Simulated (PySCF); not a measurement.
Gas-phase reaction: 3 In2O + 3 F2 → 6 InF + O3

Computed with PySCF and rigid-rotor harmonic-oscillator thermochemistry at 1 bar. † marks an energy on the PBE0/def2-TZVP geometry and frequencies. MP2 and CCSD(T) freeze the core. All species are closed-shell singlets. In: scalar-relativistic def2 core potential, no spin-orbit coupling. MP2 isn't extrapolated to the basis-set limit; its ΔH°(298 K) is -1001.0 kJ in def2-SVP and -1036.1 kJ in def2-TZVPP. CCSD(T) isn't extrapolated to the basis-set limit; its ΔH°(298 K) is -939.0 kJ in def2-SVP and -976.9 kJ in def2-TZVPP. The harmonic model lacks anharmonicity and excited electronic states, which grow with temperature; levels with a mode under 35 cm⁻¹ are left out. Strong static correlation: O3. Soft modes under 120 cm⁻¹ make the harmonic entropy rough for In2O. Warning, large T1 diagnostic: In2O, O3 (CCSD(T)/def2-TZVPP†).

ΔH° and ΔS° at 298 K: BLYP/def2-TZVP† -1052 kJ, 134 J/K; CCSD(T)/def2-TZVPP† -977 kJ, 134 J/K; M06-2X/def2-TZVP† -1021 kJ, 134 J/K; MP2/def2-TZVPP† -1036 kJ, 134 J/K.

With the heat capacities included, give log10 K (1 bar) at 500, 1200, 1400, 2000, 2500 K from BLYP/def2-TZVP†, CCSD(T)/def2-TZVPP†, M06-2X/def2-TZVP†, MP2/def2-TZVPP†.


```
T (K)  BLYP/def2-TZVP†  CCSD(T)/def2-TZVPP†  M06-2X/def2-TZVP†  MP2/def2-TZVPP†
-----  ---------------  -------------------  -----------------  ---------------
500              116.8                109.0              113.6            115.2
1200              52.2                 49.0               50.9             51.6
1400              45.6                 42.8               44.4             45.0
2000              33.6                 31.6               32.7             33.1
2500              27.9                 26.3               27.2             27.6
```
